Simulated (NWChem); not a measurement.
|  | SMILES | formula | geometry optimised at |
|---|---|---|---|
| A | F/C=C(/F)[SiH3] | C2H4F2Si | B3LYP/6-31G* (spherical d) |
| B | C=C[SiH](F)F | C2H4F2Si | B3LYP/6-31G* (spherical d) |
| C | C(F)(F)=C[SiH3] | C2H4F2Si | B3LYP/6-31G* (spherical d) |
| D | C1=NC=N[SiH2]1 | C2H4N2Si | PBE0/def2-SVP |

Task: Rank by dipole moment, lowest first, as NWChem gives it at PW6B95/def2-TZVP. Flexible species stand in one conformer each, which need not be the lowest.

Result: A (0.20 D), C (0.97 D), D (1.86 D), B (2.26 D)
